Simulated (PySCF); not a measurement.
Gas-phase reaction: 3 SbCl5 + SbH3 → 4 SbCl3 + 3 HCl

Computed with PySCF and rigid-rotor harmonic-oscillator thermochemistry at 1 bar. † marks an energy on the PBE0/def2-TZVP geometry and frequencies; other levels use their own. MP2 and CCSD(T) freeze the core. All species are closed-shell singlets. Sb: scalar-relativistic def2 core potential, no spin-orbit coupling. MP2 isn't extrapolated to the basis-set limit; its ΔH°(298 K) is -439.8 kJ in def2-SVP and -490.1 kJ in def2-TZVPP. CCSD(T) isn't extrapolated to the basis-set limit. The harmonic model lacks anharmonicity and excited electronic states, which grow with temperature; levels with a mode under 35 cm⁻¹ are left out. Soft modes under 120 cm⁻¹ make the harmonic entropy rough for SbCl5, SbCl3.

ΔH° and ΔS° at 298 K: CCSD(T)/def2-SVP† -471 kJ, 470 J/K; MP2/def2-SVP† -440 kJ, 470 J/K; PBE/def2-SVP -485 kJ, 462 J/K; r2SCAN/def2-TZVP† -475 kJ, 470 J/K.

Task: With the heat capacities included, give log10 K (1 bar) at 600, 800, 1400, 1600, 1800 K from CCSD(T)/def2-SVP†, MP2/def2-SVP†, PBE/def2-SVP, r2SCAN/def2-TZVP†.

Result: 
```
T (K)  CCSD(T)/def2-SVP†  MP2/def2-SVP†  PBE/def2-SVP  r2SCAN/def2-TZVP†
-----  -----------------  -------------  ------------  -----------------
600                 65.4           62.6          66.1               65.7
800                 54.9           52.8          55.3               55.1
1400                41.0           39.9          41.1               41.2
1600                38.6           37.6          38.6               38.8
1800                36.8           35.8          36.7               36.9
```
